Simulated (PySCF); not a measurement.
Gas-phase reaction: 4 SiCl + 3 O2 = 2 SiOCl2 + 2 SiO2

Computed with PySCF and rigid-rotor harmonic-oscillator thermochemistry at 1 bar. † marks an energy on the PBE0/def2-TZVP geometry and frequencies; other levels use their own. Open shells (unrestricted): SiCl (multiplicity 2, electronic degeneracy 4), O2 (multiplicity 3); the rest are closed-shell singlets. Spin-orbit splitting is ignored; it lowers the true energy and changes the entropy of SiCl. B3LYP is the form with VWN-RPA correlation. SiOCl2: computed as isolated molecules; such fragments, hydroxides, amides, oligomers or adducts are transient or little studied in the gas. The harmonic model lacks anharmonicity and excited electronic states, which grow with temperature; levels with a mode under 35 cm⁻¹ are left out.

ΔH° and ΔS° at 298 K: B3LYP/def2-TZVP† -1886 kJ, -504 J/K; BLYP/def2-TZVP† -1882 kJ, -504 J/K; PBE/def2-SVP -1716 kJ, -498 J/K; PBE/def2-TZVP† -1889 kJ, -504 J/K; r2SCAN/def2-TZVP† -1957 kJ, -504 J/K.

**Question.** With the heat capacities included, give log10 K (1 bar) at 600, 800, 1000, 1200, 2000 K from B3LYP/def2-TZVP†, BLYP/def2-TZVP†, PBE/def2-SVP, PBE/def2-TZVP†, r2SCAN/def2-TZVP†.

**Answer.** 
```json
[
 {"T (K)": "600", "B3LYP/def2-TZVP†": "137.9", "BLYP/def2-TZVP†": "137.6", "PBE/def2-SVP": "123.4", "PBE/def2-TZVP†": "138.2", "r2SCAN/def2-TZVP†": "144.1"},
 {"T (K)": "800", "B3LYP/def2-TZVP†": "97.0", "BLYP/def2-TZVP†": "96.7", "PBE/def2-SVP": "86.2", "PBE/def2-TZVP†": "97.2", "r2SCAN/def2-TZVP†": "101.6"},
 {"T (K)": "1000", "B3LYP/def2-TZVP†": "72.5", "BLYP/def2-TZVP†": "72.3", "PBE/def2-SVP": "63.9", "PBE/def2-TZVP†": "72.6", "r2SCAN/def2-TZVP†": "76.2"},
 {"T (K)": "1200", "B3LYP/def2-TZVP†": "56.2", "BLYP/def2-TZVP†": "56.0", "PBE/def2-SVP": "49.1", "PBE/def2-TZVP†": "56.3", "r2SCAN/def2-TZVP†": "59.3"},
 {"T (K)": "2000", "B3LYP/def2-TZVP†": "23.8", "BLYP/def2-TZVP†": "23.7", "PBE/def2-SVP": "19.7", "PBE/def2-TZVP†": "23.9", "r2SCAN/def2-TZVP†": "25.6"}
]
```
